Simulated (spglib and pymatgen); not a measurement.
```
CELL_PARAMETERS angstrom
      0.00000     4.55351     4.55351
      4.55351     0.00000     4.55351
      4.55351     4.55351     0.00000
ATOMIC_POSITIONS crystal
  Rb 0.25000 0.25000 0.25000
  Rb 0.75000 0.75000 0.75000
  In 0.00000 0.00000 0.00000
  Ag 0.50000 0.50000 0.50000
  F  0.23163 0.23163 0.76837
  F  0.76837 0.76837 0.23163
  F  0.76837 0.23163 0.23163
  F  0.23163 0.76837 0.76837
  F  0.23163 0.76837 0.23163
  F  0.76837 0.23163 0.76837
```

Task: Compute the reciprocal basis b1, b2, b3 (a_i·b_j = 2π δ_ij).

Result: rows in 1/Å:
```
-0.6899   0.6899   0.6899
 0.6899  -0.6899   0.6899
 0.6899   0.6899  -0.6899
```

Zone volume 1.314 Å⁻³.

Task: How many irreducible k-points remain of a Γ-centred 6×6×6 mesh, with time reversal?

Result: 16 of 216.

Coordinates from mp-1110608 of the Materials Project (computed, not measured). (spglib and pymatgen; tolerance 0.01 Å.)
